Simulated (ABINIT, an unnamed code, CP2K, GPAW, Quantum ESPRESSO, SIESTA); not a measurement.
## One structure in several programs: MgPd3 (Pm-3m, 4 atoms in the cell)

Self-consistent single point.

```
CELL_PARAMETERS angstrom
      3.96476     0.00000     0.00000
      0.00000     3.96476     0.00000
      0.00000     0.00000     3.96476
ATOMIC_POSITIONS crystal
  Mg 0.00000 0.00000 0.00000
  Pd 0.00000 0.50000 0.50000
  Pd 0.50000 0.00000 0.50000
  Pd 0.50000 0.50000 0.00000
```

Shared settings, as the unnamed code writes them: kpoints.mp_grid.grid = 7 7 7; scf.occupations.method = fermi_dirac; scf.occupations.width = 0.0073 Ry. Potentials and cutoffs stand in the table.

```json
[
 {"code": "CP2K", "model": "LDA (Pade form), GPW, DZVP-MOLOPT-SR-GTH basis, GTH-PADE potentials (GTH_POTENTIALS)", "pressure (GPa)": "-14.14", "cutoff": "grid 1000 Ry"},
 {"code": "GPAW", "model": "LDA (Perdew-Wang 92), GPAW PAW datasets LDA (gpaw-data 1.0.1)", "pressure (GPa)": "-10.43", "cutoff": "800 eV"},
 {"code": "SIESTA", "model": "LDA PW92, numerical atomic orbitals TZP, PseudoDojo LDA standard norm-conserving potentials (rewritten from UPF to PSML)", "pressure (GPa)": "-10.40", "cutoff": "grid 350 Ry"},
 {"code": "unnamed code", "model": "LDA (PW92), default PAW files made with PBE", "pressure (GPa)": "-10.65", "cutoff": "30.9 Ry"},
 {"code": "ABINIT", "model": "LDA (PW92), PAW (JTH v2.0 LDA PAW)", "pressure (GPa)": "-10.63", "cutoff": "24 Ha"},
 {"code": "Quantum ESPRESSO", "model": "LDA (PZ), GBRV 1.5 ultrasoft (LDA) pseudopotentials", "pressure (GPa)": "-10.38", "cutoff": "40 Ry"}
]
```

On the unnamed code's run: spin polarisation is off.

The spread over the programs that give each value: pressure within 3.76 GPa.

CP2K and SIESTA use small atom-centred bases, whose incompleteness enters pressures, forces and empty levels differently from a plane-wave cutoff. The unnamed code's pressure is given at a fixed set of plane waves, as the other plane-wave codes print theirs. The same LDA comes in different parametrisations, which differ slightly. In the pressure, CP2K (by 3.61) lies more than 1 GPa from the median of the plane-wave programs.

The starting cell comes from a database of computed structures (which also holds hypothetical and non-ambient phases and stackings), without a prior relaxation at this level. Its lattice was rescaled by a random factor within 2.5 % of one.

Left out of this page: Elk and FLEUR (not drawn, or without a comparable value).

Keys are those of the unnamed code.
